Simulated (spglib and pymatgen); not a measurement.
# La$_{5}$Bi$_{3}$Br structure problem

A powder of La5Bi3Br is hexagonal.

Simulated powder pattern, Fe Kα, λ = 1.93735 Å (kinematic, ideal powder, no thermal factors, no anomalous dispersion; the 18 strongest lines at most, above 1 %, up to 2θ = 90°):

```csv
2θ (°),I/Imax (%)
28.06,12
32.81,20
35.03,5.2
38.84,69
39.91,88
40.29,100
51.42,27
52.59,9.3
58.01,24
62.08,9.7
62.63,18
68.79,11
72.27,10
72.73,16
76.39,18
78.85,8.3
80.93,11
82.60,24
```

**Question.** Assign Miller indices and find the cell.

**Answer.** Centring P, a = b = 9.8321 Å, c = 6.8591 Å, α = β = 90.00°, γ = 120.00°. Lines: 28.06° (1 1 -2 1), 32.81° (0002), 35.03° (2 1 -3 0), 38.84° (2 1 -3 1), 39.91° (3 0 -3 0), 40.29° (1 1 -2 2), 51.42° (3 1 -4 1), 52.59° (3 0 -3 2), 58.01° (2 2 -4 2), 62.08° (3 2 -5 1), 62.63° (2 1 -3 3), 68.79° (0004), 72.27° (3 1 -4 3), 72.73° (4 1 -5 2), 76.39° (4 2 -6 1), 78.85° (5 0 -5 2), 80.93° (5 1 -6 1), 82.60° (3 0 -3 4). The structure behind the pattern has space group P6₃/mcm (No. 193); the lines alone need not fix it.

The structure is the DFT-relaxed one (GGA, GGA+U or r2SCAN) of Materials Project entry mp-30212. Worked out with spglib and pymatgen to 0.01 Å.
